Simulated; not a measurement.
The program is run on SiS₂ (Ibam, 6 atoms in the cell), and the run fails. The aim is a self-consistent single point with DFT, PBE, plane waves, PAW files.

Cell that was meant: a = 6.3829 Å, b = 6.3829 Å, c = 6.3829 Å, α = 125.98°, β = 78.26°, γ = 128.01°.

Part of the input:

```yaml
  occupations:
    method: fermi_dirac
    width: 0.05
  max_iter: 3
output:
  forces: true
  eigenvalues: true
```

Output, abridged:

```
SCF iter   1: F=—  HF=-4884.874711 eV  |F-HF|=—  |Δ(HF+E_count)|=         —  Δρ=4.03e-2  dr2=3.27e0  ethr=3.10e-3  ⟨swp⟩=8.2  Hψ=15129  notcnv=0
all-band conjugate gradients solve this SCF's bands
preconditioner: auto → Resta (q_TF=auto, 2.085 Å⁻¹)
SCF iter   2: F=—  HF=-4884.033211 eV  |F-HF|=—  |Δ(HF+E_count)|=   8.41e-1  Δρ=1.98e-2  dr2=6.50e-1  ethr=3.10e-3  ⟨swp⟩=7.7  Hψ=9593  notcnv=0
SCF iter   3: F=—  HF=-4883.889669 eV  |F-HF|=—  |Δ(HF+E_count)|=   1.44e-1  Δρ=3.68e-3  dr2=1.82e-2  ethr=2.03e-3  ⟨swp⟩=7.3  Hψ=9117  notcnv=0
Error: did not converge after 3 iterations: dr2 = 1.82e-2 (threshold 1.00e-7), under the density mixer `msr1`, which `scf.mixing.algorithm: auto` chose by the deck's other keys (type `scf.mixing.algorithm: msr1` to keep it); raise `scf.max_iter`, which need not help a stalled SCF, or adjust the mixing (`scf.mixing`) or, under a smearing, its width (`scf.occupations.width`, in either direction: another width is another result); this SCF holds its density and magnetisation to the symmetry operations that it keeps, and cannot end on a state that breaks one of them: if the state sought breaks one, re-run with `crystal.symmetry.detect: false`, without `crystal.symmetry.time_reversal: [...]
```

Question: Find the mistake and give the fix.

Answer: The fault is an iteration limit that is too low. The loop is cut before its threshold is met, so whatever is printed at the end is not self-consistent. To fix it, raise the limit, or leave it to the default. The run ended unconverged after 3 iterations.

An input that runs soundly differs in these lines (not the only fix; some lines may just follow from the change or write a value another way):
```diff
-  max_iter: 3
```

With that input, the run converged in 8 iterations: free energy E − TS (on the zero of these files) -4883.8989 eV; top of the valence band (on the code's own zero) 2.15 eV; gap on the k-point mesh 2.92 eV; pressure 0.33 GPa; largest force (vector length) 0.062 eV/Å (DFT, PBE, plane waves, PAW files).

On the sound input: the starting cell comes from a database of computed structures (which also holds hypothetical and non-ambient phases and stackings), without a prior relaxation at this level. Its lattice was rescaled by a random factor within 2.5 % of one. The program's pressure includes its estimate of the finite-basis (Pulay) stress.

Keys are those of the program.
